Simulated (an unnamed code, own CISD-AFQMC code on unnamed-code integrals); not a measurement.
H4BSi, SMILES `[BH-][SiH3]` (lower triplet) (charge -1, multiplicity 3). This triplet lies 0.26 eV below the relaxed singlet at the level frozen-core CCSD(T)/aug-cc-pVTZ // PBE0-D3(BJ)/def2-TZVPD (unnamed code).

Z-matrix (Å, degrees):
```
Si
H 1 1.5124
H 1 1.5264 2 100.98
H 1 1.5264 2 100.97 3 102.31
B 1 1.9274 2 114.02 4 128.85
H 5 1.2013 1 141.16 2 179.80
```
Charge -1, spin multiplicity 3.

Frozen-core correlation energies in aug-cc-pVDZ at a geometry from PBE0-D3(BJ)/def2-TZVPD, on an HF energy of -315.85852 Ha (<S^2> = 2.02). Wave-function levels are from the unnamed code, the walk from an own CISD-AFQMC code on the unnamed code integrals (time step 0.005/Ha, trial state from CCSD amplitudes, largest double 0.02).

```
level    correlation energy (mHa)
-------  ------------------------
MP2                        -192.5
CCSD                       -235.3
CCSD(T)                    -242.5
```

Q: What correlation energy does phaseless AFQMC give, and where does it lie among these levels?

A: -244.2 ± 0.2 mHa (one standard error). AFQMC minus each level: MP2 -51.6 mHa, CCSD -8.8 mHa, CCSD(T) -1.7 mHa.
